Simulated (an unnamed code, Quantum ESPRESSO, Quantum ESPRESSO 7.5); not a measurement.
## Ga2O2, 1 layer in an electric field

Wanted: polarisability and gap of Ga2O2, 1 layer against a perpendicular field.

Main program and level: Quantum ESPRESSO 7.5; plane-wave DFT, PBE, GBRV ultrasoft pseudopotentials (geometry and cross-check by the unnamed code with PAW datasets; geometry under PBE).

Most raw output is cut from this account.

## (1) Set-up

The cell holds 4 atoms: 2 O and 2 Ga. Its edges and angles: a = 2.980 Å, b = 2.980 Å, c = 21.100 Å, α = 90.0°, β = 90.0°, γ = 120.0°. It derives from Ga2O2. Vacuum lies along c.

## (2) Geometry from the unnamed code

The geometry comes first, from a plane-wave PAW code, so that the later runs on this slab share one structure.

input.yaml reads:

```yaml
crystal:
  lattice:
    - [2.9796, 0.0, 0.0]
    - [-1.4898, 2.5804092931, 0.0]
    - [0.0, 0.0, 21.0998328591]
  atoms:
    - { symbol: O, position: [0.3333333333, 0.6666666667, 0.402846793] }
    - { symbol: Ga, position: [0.0, 0.0, 0.4421796368] }
    - { symbol: Ga, position: [0.0, 0.0, 0.5578203632] }
    - { symbol: O, position: [0.3333333333, 0.6666666667, 0.597153207] }
kpoints:
  mp_grid: { grid: [12, 12, 1] }
hamiltonian:
  xc: pbe
scf:
  occupations: { method: fermi_dirac, width: 0.05 }
  convergence: { dr2_threshold: 1.0e-08 }
efield:
  axis: 3
  dipole_correction: true
  ramp_position: 0.97
  ramp_width: 0.04
relax:
  f_tol: 0.01
  cell: { fix: [c, alpha, beta] }
output:
  write_potential: true
  write_density: true
  volumetric_format: npy
```

Started as:

```sh
$ dft run input.yaml --threads 4 --pin off --max-ram 8192MiB --backend cpu --events-out ev --progress --plain --runs-dir out
```

The job ended after 12 s (4 threads of Intel Xeon Platinum 8488C (Sapphire Rapids), shared host; peak memory 0.54 GiB; 40 s of CPU time).

Step by step:

```
step  energy less that of the first step (eV)  largest force component (eV/Å)  pressure (GPa)  volume (Å³)
   1                                   0.0000                          0.7859            2.39       162.23
   2                                  -0.1606                          0.1109            0.46       173.34
   3                                  -0.1625                          0.0318            0.04       174.53
   4                                  -0.1624                          0.0022           -0.03       174.74
  5*                                  -0.1823                          0.0067            0.14       174.74
   6                                  -0.1820                          0.0017            0.01       175.44
  7*                                  -0.1828                          0.0016            0.01       175.44
```

Relaxation steps marked * repeat the geometry before them on a plane-wave basis chosen anew for their cell, so energy and pressure can jump there.

Forces are held to the 6 operations that the run works with; a distortion that breaks them can't arise in this run.

```
cell as run  before  after  change
      a (Å)   2.980  3.099  +4.0 %
      b (Å)   2.980  3.099  +4.0 %
```

The atoms that moved most (Å, along periodic axes as changes of fractional coordinates times the final cell, across vacuum about the mean position):

```
atom     dx     dy      dz  length
  O1  0.000  0.000   0.064   0.064
  O4  0.000  0.000  -0.064   0.064
 Ga2  0.000  0.000  -0.032   0.032
 Ga3  0.000  0.000   0.032   0.032
```

The relaxed structure:

```xyz
4
Lattice="3.0985 0.0000 0.0000 -1.5493 2.6834 0.0000 0.0000 0.0000 21.0998" Properties=species:S:1:pos:R:3
O     0.0000    1.7889    8.5645
Ga    0.0000    0.0000    9.2977
Ga    0.0000    0.0000   11.8021
O     0.0000    1.7889   12.5354
```

Numbers from this step:

```
free energy                                                      : -8701.6929 eV
Fermi energy                                                     : -1.768 eV
gap by band count                                                : 1.610 eV
symmetry operations                                              : 6
dipole along the normal                                          : -5.59e-6 e·Å
vacuum level at the upper face over a Fermi level inside the gap : 6.051 eV
vacuum level at the lower face over a Fermi level inside the gap : 6.051 eV
```

## (3) SCF with pw.x: no field

The zero-field run is the reference. tefield and dipfield are on already, so that all runs share k-points and boundary.

Level of this step: plane-wave DFT, PBE, GBRV ultrasoft pseudopotentials (Quantum ESPRESSO 7.5).

f0.in reads:

```
&control
  prefix = 'f0'
  outdir = './out'
  pseudo_dir = './pseudo'
  calculation = 'scf'
  tprnfor = .true.
  tefield = .true.
  dipfield = .true.
/
&system
  ibrav = 0
  nat = 4
  ntyp = 2
  ecutwfc = 40
  ecutrho = 200
  occupations = 'smearing'
  smearing = 'fd'
  degauss = 0.004
  edir = 3
  emaxpos = 0.97
  eopreg = 0.04
  eamp = 0.0
/
&electrons
  conv_thr = 1e-09
  mixing_beta = 0.4
  electron_maxstep = 120
  mixing_mode = 'plain'
/
ATOMIC_SPECIES
  O   15.9990  o_pbe_v1.2.uspp.F.UPF
  Ga  69.7230  ga_pbe_v1.4.uspp.F.UPF
CELL_PARAMETERS angstrom
  3.09854417029834 -0.00000000000000 -0.00000000000000
  -1.54927208514917 2.68341796622654 -0.00000000000000
  -0.00000000000000 -0.00000000000000 21.09983285910000
ATOMIC_POSITIONS crystal
  O   0.333333333333 0.666666666667 0.405902183692
  Ga  0.000000000000 -0.000000000000 0.440653283074
  Ga  -0.000000000000 -0.000000000000 0.559346322207
  O   0.333333333333 0.666666666667 0.594098211026
K_POINTS automatic
  12 12 1 0 0 0
```

Started as:

```sh
$ OMP_NUM_THREADS=1 mpirun -n 4 pw.x -nk 4 -in f0.in > f0.out
```

Numbers from this step:

```
free energy                          : -12182.6658 eV
Fermi energy                         : -1.449 eV
dipole along the normal              : 0 e·Å
valence top, on the run's zero       : -2.354 eV
conduction bottom, on the run's zero : -0.7468 eV
gap by band count                    : 1.607 eV
```

The run needed 13 iterations to bring the estimated error under 1e-09 Ry; the largest force on any atom, held or free, is 0.05 eV/Å.

## (4) Potential by pp.x

The vacuum level is read from the electrostatic potential (plot_num = 11), averaged over planes.

f0.pot.in reads:

```
&inputpp
  prefix = 'f0'
  outdir = './out'
  filplot = 'f0.pot.dat'
  plot_num = 11
/
```

Started as:

```sh
$ OMP_NUM_THREADS=1 mpirun -n 4 pp.x -in f0.pot.in > f0.pot.out
```

This step gave:

```
slope of the potential above                                          : 1.39e-5 eV/Å
upper vacuum line continued to the top atoms, over the valence top    : 6.942 eV
slope of the potential below                                          : -3.07e-5 eV/Å
lower vacuum line continued to the bottom atoms, over the valence top : 6.942 eV
vacuum level at the upper face over the valence top of the mesh       : 6.942 eV
vacuum level at the lower face over the valence top of the mesh       : 6.942 eV
```

The vacuum is flat to 0.1 meV/Å, so its level is well defined. Inside the slab the curve depends on the local part of the pseudopotentials; only the vacuum level has a meaning of its own.

## (5) Band structure: no field

The density is frozen and the levels are solved along a path.

f0.bands.in is the input of step 3 with these lines changed:

```diff
@@ -1,7 +1,6 @@
 &control
-  prefix = 'f0'
+  prefix = 'f0.bands'
   outdir = './out'
   pseudo_dir = './pseudo'
-  calculation = 'scf'
-  tprnfor = .true.
+  calculation = 'bands'
   tefield = .true.
@@ -22,8 +21,9 @@
   eamp = 0.0
+  nbnd = 31
 /
 &electrons
-  conv_thr = 1e-09
+  conv_thr = 1e-07
   mixing_beta = 0.4
   electron_maxstep = 120
-  mixing_mode = 'plain'
+  mixing_mode = 'local-TF'
 /
@@ -41,3 +41,7 @@
   O   0.333333333333 0.666666666667 0.594098211026
-K_POINTS automatic
-  12 12 1 0 0 0
+K_POINTS crystal_b
+4
+  0.0000000000 0.0000000000 0.0000000000 14
+  0.5000000000 0.0000000000 0.0000000000 14
+  0.3333333333 0.3333333333 0.0000000000 14
+  0.0000000000 0.0000000000 0.0000000000 1
```

Started as:

```sh
$ cp -r out/f0.save out/f0.bands.save
$ cp out/f0.xml out/f0.bands.xml
$ OMP_NUM_THREADS=1 mpirun -n 4 pw.x -nk 4 -in f0.bands.in > f0.bands.out
```

Band numbers count within the set of bands kept for display. The electronic bands at the labelled points (eV, zero at the highest filled level of the SCF mesh; v1 is the highest filled band, c1 the lowest empty one):

```
  point     v4     v3     v2     v1    c1    c2    c3    c4
      Γ  -1.98  -1.94  -1.94  -0.59  1.61  4.54  6.49  6.57
halfway  -2.64  -2.54  -2.46  -0.09  3.77  5.36  7.06  7.58
      M  -3.07  -2.94  -2.23  -0.27  2.90  5.47  6.68  8.30
halfway  -3.75  -2.74  -2.13  -0.14  3.40  6.13  7.10  7.19
      K  -4.59  -2.49  -2.06   0.00  3.76  5.71  6.59  7.94
halfway  -3.00  -2.90  -2.50  -0.03  4.31  5.63  6.77  7.92
      Γ  -1.98  -1.94  -1.94  -0.59  1.61  4.54  6.49  6.57
```

Along this path the valence top lies at K and the conduction bottom at Γ.

## (6) SCF with pw.x: field 0.1 V/Å

eamp is the field in Hartree atomic units (1 a.u. = 51.42 V/Å). With dipfield on, it is the field in the vacuum beside an isolated sheet. The run starts from the density of the one before.

f1.in is the input of step 3 with these lines changed:

```diff
@@ -1,3 +1,3 @@
 &control
-  prefix = 'f0'
+  prefix = 'f1'
   outdir = './out'
@@ -21,3 +21,3 @@
   eopreg = 0.04
-  eamp = 0.0
+  eamp = 0.00194469
 /
@@ -28,2 +28,3 @@
   mixing_mode = 'plain'
+  startingpot = 'file'
 /
```

Started as:

```sh
$ cp -r out/f0.save out/f1.save
$ OMP_NUM_THREADS=1 mpirun -n 4 pw.x -nk 4 -in f1.in > f1.out
```

This step gave:

```
free energy                          : -12182.6669 eV
Fermi energy                         : -1.433 eV
dipole along the normal              : 0.02259 e·Å
valence top, on the run's zero       : -2.338 eV
conduction bottom, on the run's zero : -0.7311 eV
```

The dipole goes from -0.0000 to 0.0226 e Å, 0.2259 e Å per V/Å.

## (7) Potential by pp.x

f1.pot.in reads:

```
&inputpp
  prefix = 'f1'
  outdir = './out'
  filplot = 'f1.pot.dat'
  plot_num = 11
/
```

Started as:

```sh
$ OMP_NUM_THREADS=1 mpirun -n 4 pp.x -in f1.pot.in > f1.pot.out
```

Numbers from this step:

| Item | Value |
| --- | --- |
| slope of the potential above | 0.1000 eV/Å |
| upper vacuum line continued to the top atoms, over the valence top | 6.895 eV |
| slope of the potential below | 0.09997 eV/Å |
| lower vacuum line continued to the bottom atoms, over the valence top | 6.990 eV |

The slope in the vacuum is 0.100 eV/Å for an applied 0.10 V/Å, as it should be.

## (8) SCF with pw.x: field 0.2 V/Å

f2.in is the input of step 6 with these lines changed:

```diff
@@ -1,3 +1,3 @@
 &control
-  prefix = 'f1'
+  prefix = 'f2'
   outdir = './out'
@@ -21,3 +21,3 @@
   eopreg = 0.04
-  eamp = 0.00194469
+  eamp = 0.00388938
 /
```

Started as:

```sh
$ cp -r out/f0.save out/f2.save
$ OMP_NUM_THREADS=1 mpirun -n 4 pw.x -nk 4 -in f2.in > f2.out
```

Read from the output:

- free energy: -12182.6703 eV
- Fermi energy: -1.417 eV
- dipole along the normal: 0.04518 e·Å
- valence top, on the run's zero: -2.322 eV
- conduction bottom, on the run's zero: -0.7162 eV
- gap by band count: 1.606 eV

The dipole goes from -0.0000 to 0.0452 e Å, 0.2259 e Å per V/Å.

## (9) Potential by pp.x

f2.pot.in reads:

```
&inputpp
  prefix = 'f2'
  outdir = './out'
  filplot = 'f2.pot.dat'
  plot_num = 11
/
```

Started as:

```sh
$ OMP_NUM_THREADS=1 mpirun -n 4 pp.x -in f2.pot.in > f2.pot.out
```

Read from the output:

```
slope of the potential above                                          : 0.2000 eV/Å
upper vacuum line continued to the top atoms, over the valence top    : 6.849 eV
slope of the potential below                                          : 0.2000 eV/Å
lower vacuum line continued to the bottom atoms, over the valence top : 7.038 eV
```

The slope in the vacuum is 0.200 eV/Å for an applied 0.20 V/Å, as it should be.

## (10) Bands along a path: field 0.2 V/Å

f2.bands.in is the input of step 5 with these lines changed:

```diff
@@ -1,3 +1,3 @@
 &control
-  prefix = 'f0.bands'
+  prefix = 'f2.bands'
   outdir = './out'
@@ -20,3 +20,3 @@
   eopreg = 0.04
-  eamp = 0.0
+  eamp = 0.00388938
   nbnd = 31
```

Started as:

```sh
$ cp -r out/f2.save out/f2.bands.save
$ cp out/f2.xml out/f2.bands.xml
$ OMP_NUM_THREADS=1 mpirun -n 4 pw.x -nk 4 -in f2.bands.in > f2.bands.out
```

Numbers from this step:

```
conduction bottom, on the run's zero : -0.7161 eV
```

Band numbers count within the set of bands kept for display. The electronic bands at the labelled points (eV, zero at the highest filled level of the SCF mesh; v1 is the highest filled band, c1 the lowest empty one):

```
  point     v4     v3     v2     v1    c1    c2    c3    c4
      Γ  -2.01  -1.91  -1.91  -0.59  1.61  4.53  5.76  6.67
halfway  -2.64  -2.56  -2.44  -0.09  3.77  5.35  6.93  7.19
      M  -3.08  -2.93  -2.22  -0.27  2.90  5.47  6.68  8.30
halfway  -3.74  -2.74  -2.13  -0.14  3.40  6.13  7.10  7.19
      K  -4.58  -2.50  -2.05   0.00  3.76  5.71  6.59  7.94
halfway  -3.02  -2.89  -2.50  -0.03  4.31  5.63  6.74  7.50
      Γ  -2.01  -1.91  -1.91  -0.59  1.61  4.53  5.76  6.67
```

Upper empty bands that drop with the field can be states of the vacuum, held by the sawtooth; they depend on the cell's width.

Along this path the valence top lies at K and the conduction bottom at Γ.

## (11) Ground state: field 0.4 V/Å

f3.in is the input of step 8 with these lines changed:

```diff
@@ -1,3 +1,3 @@
 &control
-  prefix = 'f2'
+  prefix = 'f3'
   outdir = './out'
@@ -21,3 +21,3 @@
   eopreg = 0.04
-  eamp = 0.00388938
+  eamp = 0.00777876
 /
```

Started as:

```sh
$ cp -r out/f0.save out/f3.save
$ OMP_NUM_THREADS=1 mpirun -n 4 pw.x -nk 4 -in f3.in > f3.out
```

Read from the output:

* free energy: -12182.6838 eV
* Fermi energy: -1.389 eV
* dipole along the normal: 0.09044 e·Å
* valence top, on the run's zero: -2.294 eV
* conduction bottom, on the run's zero: -0.6889 eV
* gap by band count: 1.605 eV

The dipole goes from -0.0000 to 0.0904 e Å, 0.2261 e Å per V/Å.

## (12) Potential by pp.x

f3.pot.in reads:

```
&inputpp
  prefix = 'f3'
  outdir = './out'
  filplot = 'f3.pot.dat'
  plot_num = 11
/
```

Started as:

```sh
$ OMP_NUM_THREADS=1 mpirun -n 4 pp.x -in f3.pot.in > f3.pot.out
```

This step gave:

```
slope of the potential above                                          : 0.4000 eV/Å
upper vacuum line continued to the top atoms, over the valence top    : 6.759 eV
slope of the potential below                                          : 0.4000 eV/Å
lower vacuum line continued to the bottom atoms, over the valence top : 7.139 eV
```

The slope in the vacuum is 0.400 eV/Å for an applied 0.40 V/Å, as it should be.

Each curve counts from the valence top of its own run.

The runs together. Table of potential energy by z:

```
z (Å)  potential at 0 V/Å (eV)  potential at 0.1 V/Å (eV)  potential at 0.2 V/Å (eV)  potential at 0.4 V/Å (eV)
    0                     6.94                       6.54                       6.13                       5.33
    1                     6.94                       6.23                       5.53                       4.11
    2                     6.94                       6.33                       5.73                       4.51
    3                     6.94                       6.43                       5.93                       4.91
    4                     6.94                       6.53                       6.13                       5.31
    5                     6.94                       6.63                       6.33                       5.71
    6                     6.94                       6.73                       6.52                       6.11
    7                     6.83                       6.71                       6.60                       6.38
    8                     3.01                       2.97                       2.92                       2.84
    9                    -12.6                      -12.6                      -12.6                      -12.6
   10                    -1.69                      -1.69                      -1.69                      -1.70
   11                  -0.0542                    -0.0515                    -0.0489                    -0.0436
   12                    -12.4                      -12.4                      -12.4                      -12.3
   13                     1.24                       1.28                       1.32                       1.39
   14                     6.78                       6.88                       6.99                       7.20
   15                     6.94                       7.14                       7.34                       7.74
   16                     6.94                       7.24                       7.54                       8.14
   17                     6.94                       7.34                       7.74                       8.55
   18                     6.94                       7.44                       7.94                       8.95
   19                     6.94                       7.54                       8.14                       9.34
   20                     6.94                       7.64                       8.34                       9.75
```

## (13) Bands along a path: field 0.4 V/Å

f3.bands.in is the input of step 10 with these lines changed:

```diff
@@ -1,3 +1,3 @@
 &control
-  prefix = 'f2.bands'
+  prefix = 'f3.bands'
   outdir = './out'
@@ -20,3 +20,3 @@
   eopreg = 0.04
-  eamp = 0.00388938
+  eamp = 0.00777876
   nbnd = 31
```

Started as:

```sh
$ cp -r out/f3.save out/f3.bands.save
$ cp out/f3.xml out/f3.bands.xml
$ OMP_NUM_THREADS=1 mpirun -n 4 pw.x -nk 4 -in f3.bands.in > f3.bands.out
```

Band numbers count within the set of bands kept for display. The electronic bands at the labelled points (eV, zero at the highest filled level of the SCF mesh; v1 is the highest filled band, c1 the lowest empty one):

```
  point     v4     v3     v2     v1    c1    c2    c3    c4
      Γ  -2.05  -1.87  -1.87  -0.59  1.60  4.50  4.82  6.09
halfway  -2.64  -2.60  -2.40  -0.09  3.77  5.34  6.10  6.98
      M  -3.10  -2.90  -2.22  -0.27  2.90  5.47  6.68  8.29
halfway  -3.73  -2.75  -2.12  -0.14  3.40  6.13  7.10  7.19
      K  -4.57  -2.52  -2.03   0.00  3.76  5.71  6.59  7.94
halfway  -3.05  -2.86  -2.50  -0.03  4.31  5.62  6.46  6.80
      Γ  -2.05  -1.87  -1.87  -0.59  1.60  4.50  4.82  6.09
```

Upper empty bands that drop with the field can be states of the vacuum, held by the sawtooth; they depend on the cell's width.

Along this path the valence top lies at K and the conduction bottom at Γ.

## (14) Density by pp.x

plot_num = 0 writes the valence density.

f0.rho.in reads:

```
&inputpp
  prefix = 'f0'
  outdir = './out'
  filplot = 'f0.rho.dat'
  plot_num = 0
/
```

Started as:

```sh
$ OMP_NUM_THREADS=1 mpirun -n 4 pp.x -in f0.rho.in > f0.rho.out
```

Numbers from this step:

```
electrons by integration : 50.00 e
```

Mean over planes. The valence density, planar mean by z:

```
z (Å)  valence density, planar mean (e/Å³)
  6.0                               2.5e-4
  6.5                              0.00133
  7.0                              0.00737
  7.5                               0.0443
  8.0                                0.290
  8.5                                0.920
  9.0                                 1.92
  9.5                                 2.37
 10.0                                0.243
 10.5                                0.142
 11.0                                0.194
 11.5                                 1.51
 12.0                                 2.63
 12.5                                0.985
 13.0                                0.406
 13.5                               0.0651
 14.0                               0.0105
 14.5                              0.00186
 15.0                               3.4e-4
```

Valence density in the ca plane at fractional y = 0.667, with atoms of O within 0.2 Å of it. It is the smooth field of the valence electrons, not physical close to the nuclei.

Ten steps, logarithmic in the rise over the least value, from '0' (0.0 e/Å³) to '9' (6.3 e/Å³), each cell a mean:
```
00000000000000000001233433223443211000000000
00000000000000000001233433223443210000000000
00000000000000000012344332222344431000000000
00000000000000000024676432112357763100000000
00000000000000000136998531112369985200000000
00000000000000000136998531112479985200000000
00000000000000000024776432112357764100000000
00000000000000000012444332222344432000000000
```
Columns run along c (16.0 Å, from fractional 0.04 to 0.80 of the cell), rows up along a (3.1 Å). Atoms in or near the plane, at fractional coordinates: O at (0.41, 0.33), O at (0.59, 0.33).

The density integrates to 50.000 electrons, as the 50 of the input ask.

(Continued in part 2 of 2.)

[Logs are printed without paths, hosts, clocks, repeated set-up lines and the standing remarks that a program may print on its own settings, such as how far it seeks lower states.]

[Hosts, paths, dates, database ids (printed as entryN), source tags and the programs' standing remarks are cut or masked in the printed files.]

[Maps of the electrostatic potential energy from the unnamed code leave out the sawtooth potential of an applied field or a dipole correction, so their vacuum need not be flat; planar profiles and work functions include it.]
